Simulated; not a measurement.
**Functionals side by side, with their cost (level): BaCd2P2 (P1, 5 atoms in the cell)**

```
Ba(CdP)2
1.0
    4.43720     0.00000     0.00000
   -2.21860     3.84273     0.00000
    0.00000     0.00000     7.61485
Ba Cd P
1 2 2
Direct
  0.99254   0.98472   0.99417
  0.66740   0.33220   0.37166
  0.31433   0.69101   0.62915
  0.69733   0.33110   0.73942
  0.32840   0.66096   0.26561
```

Program: an electronic-structure code, default PAW files made with PBE; each row names its functional.

Base settings: basis.ecutwfc = 30.9 Ry; kpoints.mp_grid.grid = 4 4 2; kpoints.mp_grid.shift = 0.5 0.5 0.5; hamiltonian.xc = hse06; hamiltonian.pseudopotentials = {kind: paw} (the program's default PAW files); scf.occupations.method = gaussian; scf.occupations.width = 0.0007 Ry.

Differences are taken from HSE06, a reference of convenience: it is no measurement, and no ranking of the functionals follows.

Core times come from one kind of shared machine and are given to one figure; runs under 30 s give none.

The starting cell comes from a database of computed structures (which also holds hypothetical and non-ambient phases and stackings), without a prior relaxation at this level. Its atoms were displaced at random from the sites of space group no. 164. The program's pressure includes its estimate of the finite-basis (Pulay) stress. Another mesh or the band path of this cell gives a smaller gap, so this value is not converged in the mesh.

| level | gap on the mesh less reference (eV) | pressure less reference (GPa) | largest difference in the force on any atom (eV/Å) | core time / reference (rough) |
|---|---|---|---|---|
| PBEsol | -0.697 | -2.08 | 0.080 | – |
| PBE0 | 0.664 | -0.13 | 0.012 | 1.0 |
| HSE06 | 0.000 | 0.00 | 0.000 | 1 |

Keys are those of the program.
